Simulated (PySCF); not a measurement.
Gas-phase reaction: 3 Br2 + 2 B ⇌ 2 BBr3

Computed with PySCF (xtb for GFN2) and rigid-rotor harmonic-oscillator thermochemistry at 1 bar. † marks an energy on the PBE0/def2-TZVP geometry and frequencies; other levels use their own. CCSD(T) freezes the core. Open shells (unrestricted): B (multiplicity 2, electronic degeneracy 6); the rest are closed-shell singlets. GFN2 has no spin-polarisation term. Spin-orbit splitting is ignored; it lowers the true energy and changes the entropy of B. B3LYP is the form with VWN-RPA correlation. Br: all electrons, no relativistic terms. CCSD(T) isn't extrapolated to the basis-set limit; its ΔH°(298 K) is -1685.1 kJ in def2-SVP and -1649.0 kJ in def2-TZVPP. The harmonic model lacks anharmonicity and excited electronic states, which grow with temperature; levels with a mode under 35 cm⁻¹ are left out.

```
level                ΔE electronic, kJ  ΔH°(298 K), kJ  ΔS°(298 K), J/K  ΔG°(1400 K), kJ
-------------------  -----------------  --------------  ---------------  ---------------
B3LYP/def2-TZVP†                 -1620           -1605             -394            -1052
CCSD(T)/def2-TZVPP†              -1665           -1649             -394            -1096
GFN2-xTB                         -1880           -1866             -392            -1318
PBE/def2-SVP                     -1769           -1754             -395            -1200
PBE0/def2-SVP†                   -1784           -1768             -394            -1216
r2SCAN/def2-TZVP†                -1732           -1716             -394            -1164
```
ΔH° is lowest at GFN2-xTB and highest at B3LYP/def2-TZVP†. No reference value is set beside these.
